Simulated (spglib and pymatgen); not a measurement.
The cell below is in an arbitrary setting: basis, origin, orientation and order of atoms are not standard.

```
CELL_PARAMETERS angstrom
      3.79617     7.59234     3.79617
      7.59234     3.79617     3.79617
      0.00000     7.59234     0.00000
ATOMIC_POSITIONS crystal
  Pt 0.27178 0.87788 0.79647
  Pt 0.27178 0.37788 0.79647
  Pt 0.77178 0.87788 0.79647
  Pt 0.77178 0.37788 0.29647
  Tm 0.52178 0.37788 0.92147
  Tm 0.02178 0.37788 0.67147
```

Q: What is the symmetry of this crystal? Give space group, standard cell and sites.

A: Cubic, point group m-3m, Pearson symbol cF24, cubic Laves (MgCu2 type) structure; the primitive cell holds 6 atoms. Sites, in one of the equivalent choices of origin:

Space group Fd-3m, origin choice 1 (No. 227); a = 7.5923 Å, b = 7.5923 Å, c = 7.5923 Å, α = 90.00°, β = 90.00°, γ = 90.00°

```
atom  site  symmetry       x       y       z
----  ----  --------  ------  ------  ------
Tm      8a      -43m  0.0000  0.0000  0.0000
Pt     16d      .-3m  0.6250  0.6250  0.6250
```

Structure: Materials Project mp-571271, relaxed with DFT. Worked out with spglib and pymatgen to 0.01 Å.
